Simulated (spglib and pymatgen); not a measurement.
```
CELL_PARAMETERS angstrom
      8.37656    -2.21489     0.00000
      8.37656     2.21489     0.00000
     -6.74727     0.00000    10.61091
ATOMIC_POSITIONS crystal
  Pr 0.26700 0.26700 0.38680
  Pr 0.73300 0.73300 0.61320
  Pr 0.37030 0.37030 0.15950
  Pr 0.62970 0.62970 0.84050
  Mg 0.03990 0.03990 0.13860
  Mg 0.96010 0.96010 0.86140
  Mg 0.06210 0.06210 0.39600
  Mg 0.93790 0.93790 0.60400
  Mg 0.68960 0.68960 0.15460
  Mg 0.31040 0.31040 0.84540
  Mg 0.50000 0.50000 0.50000
  Ge 0.11950 0.11950 0.65050
  Ge 0.88050 0.88050 0.34950
  Ge 0.14820 0.14820 0.02620
  Ge 0.85180 0.85180 0.97380
  Ge 0.60760 0.60760 0.31040
  Ge 0.39240 0.39240 0.68960
```

**Question.** Compute the reciprocal basis b1, b2, b3 (a_i·b_j = 2π δ_ij).

**Answer.** rows in 1/Å:
```
 0.3750  -1.4184   0.2385
 0.3750   1.4184   0.2385
 0.0000   0.0000   0.5921
```

Zone volume 0.6300 Å⁻³.

**Question.** Reduce the Γ-centred 8×8×3 Monkhorst–Pack mesh by symmetry and time reversal: how many points are left?

**Answer.** 57 of 192.

Structure: Materials Project mp-1189700, relaxed with DFT. (spglib and pymatgen; tolerance 0.01 Å.)
